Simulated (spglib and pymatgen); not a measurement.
**Ho2Si4Mo3: a form to analyse**

Space group P2₁/c (No. 14); a = 6.825 Å, b = 6.890 Å, c = 6.710 Å, α = γ = 90.00°, β = 108.80°

```
atom  site  symmetry       x       y       z
----  ----  --------  ------  ------  ------
Ho      4e         1  0.1915  0.1701  0.0625
Si      4e         1  0.0899  0.9553  0.3682
Si      4e         1  0.5049  0.3689  0.3726
Mo      2d        -1  0.5000  0.0000  0.5000
Mo      4e         1  0.2496  0.6625  0.2485
```

**Question.** Which reflections appear in the electron diffraction pattern down [111]?

**Answer.** one of each Friedel pair, out to 0.66 1/Å (kinematic intensities, thin crystal, no double diffraction; above 0.5 % of the strongest):

```json
[
 {"hkl": "1 -1 0", "g (1/Å)": "0.212", "d (Å)": "4.713", "I (%)": "1.5"},
 {"hkl": "2 -1 -1", "g (1/Å)": "0.332", "d (Å)": "3.012", "I (%)": "6.7"},
 {"hkl": "1 1 -2", "g (1/Å)": "0.336", "d (Å)": "2.978", "I (%)": "37"},
 {"hkl": "2 0 -2", "g (1/Å)": "0.364", "d (Å)": "2.751", "I (%)": "42"},
 {"hkl": "1 -2 1", "g (1/Å)": "0.386", "d (Å)": "2.593", "I (%)": "84"},
 {"hkl": "2 -2 0", "g (1/Å)": "0.424", "d (Å)": "2.357", "I (%)": "100"},
 {"hkl": "0 2 -2", "g (1/Å)": "0.428", "d (Å)": "2.335", "I (%)": "7.3"},
 {"hkl": "3 -1 -2", "g (1/Å)": "0.492", "d (Å)": "2.035", "I (%)": "20"},
 {"hkl": "2 1 -3", "g (1/Å)": "0.496", "d (Å)": "2.017", "I (%)": "0.7"},
 {"hkl": "3 -2 -1", "g (1/Å)": "0.527", "d (Å)": "1.898", "I (%)": "2.3"},
 {"hkl": "1 2 -3", "g (1/Å)": "0.533", "d (Å)": "1.876", "I (%)": "1.8"},
 {"hkl": "2 -3 1", "g (1/Å)": "0.584", "d (Å)": "1.711", "I (%)": "0.8"},
 {"hkl": "1 -3 2", "g (1/Å)": "0.587", "d (Å)": "1.705", "I (%)": "6.4"},
 {"hkl": "3 -3 0", "g (1/Å)": "0.637", "d (Å)": "1.571", "I (%)": "0.8"},
 {"hkl": "0 3 -3", "g (1/Å)": "0.642", "d (Å)": "1.557", "I (%)": "5.9"},
 {"hkl": "4 -1 -3", "g (1/Å)": "0.663", "d (Å)": "1.509", "I (%)": "27"}
]
```

Structure: Materials Project mp-1105923, relaxed with DFT. (spglib and pymatgen; tolerance 0.01 Å.)
